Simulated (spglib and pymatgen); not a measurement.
```yaml
crystal:
  lattice:
    - [5.66251, -6.02339, 0.00000]
    - [5.66251, 6.02339, 0.00000]
    - [-2.78393, 0.00000, 5.14240]
  atoms:
    - { symbol: Ho, position: [0.36783, 0.09239, 0.73326] }
    - { symbol: Ho, position: [0.63217, 0.90761, 0.26674] }
    - { symbol: Ho, position: [0.90761, 0.63217, 0.76674] }
    - { symbol: Ho, position: [0.09239, 0.36783, 0.23326] }
    - { symbol: Ge, position: [0.01077, 0.98923, 0.75000] }
    - { symbol: Ge, position: [0.98923, 0.01077, 0.25000] }
    - { symbol: Ge, position: [0.70944, 0.29056, 0.75000] }
    - { symbol: Ge, position: [0.29056, 0.70944, 0.25000] }
    - { symbol: Ge, position: [0.27747, 0.72253, 0.75000] }
    - { symbol: Ge, position: [0.72253, 0.27747, 0.25000] }
    - { symbol: Ge, position: [0.57175, 0.76419, 0.66788] }
    - { symbol: Ge, position: [0.42825, 0.23581, 0.33212] }
    - { symbol: Ge, position: [0.23581, 0.42825, 0.83212] }
    - { symbol: Ge, position: [0.76419, 0.57175, 0.16788] }
    - { symbol: Rh, position: [0.04266, 0.75838, 0.37823] }
    - { symbol: Rh, position: [0.95734, 0.24162, 0.62177] }
    - { symbol: Rh, position: [0.24162, 0.95734, 0.12177] }
    - { symbol: Rh, position: [0.75838, 0.04266, 0.87823] }
    - { symbol: Rh, position: [0.49802, 0.50198, 0.25000] }
    - { symbol: Rh, position: [0.50198, 0.49802, 0.75000] }
```

Problem. Compute the reciprocal basis b1, b2, b3 (a_i·b_j = 2π δ_ij).

Solution. rows in 1/Å:
```
 0.5548  -0.5216   0.3004
 0.5548   0.5216   0.3004
 0.0000   0.0000   1.2218
```

Zone volume 0.7071 Å⁻³.

Problem. How many irreducible k-points remain of a Γ-centred 3×3×5 mesh, with time reversal?

Solution. 16 of 45.

Structure: Materials Project mp-17534, relaxed with DFT. (spglib and pymatgen; tolerance 0.01 Å.)
